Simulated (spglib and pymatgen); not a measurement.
# Li2SnH6O6: one structure

Li2SnH6O6: monoclinic, a = 5.2310 Å, b = 5.6332 Å, c = 10.0886 Å, α = 90.00°, β = 114.10°, γ = 90.00°.

Problem. Give the spacings of the planes (2 3 -1) and (322) and the angle between them.

Solution. d(2 3 -1) = 1.518 Å, d(322) = 1.213 Å, angle between normals 36.2°; both lie in the zone [8 -7 -5].

Problem. Give the spacings of the planes (-1 1 0) and (3 -2 1) and the angle between them.

Solution. d(-1 1 0) = 3.642 Å, d(3 -2 1) = 1.304 Å, angle between normals 165.5°; both lie in the zone [1 1 -1].

Problem. Compute d for (011) and (203) and their interplanar angle.

Solution. d(011) = 4.805 Å, d(203) = 1.595 Å, angle between normals 65.6°; both lie in the zone [3 2 -2].

Coordinates from mp-1194119 of the Materials Project (computed, not measured). By spglib and pymatgen, symprec 0.01 Å.
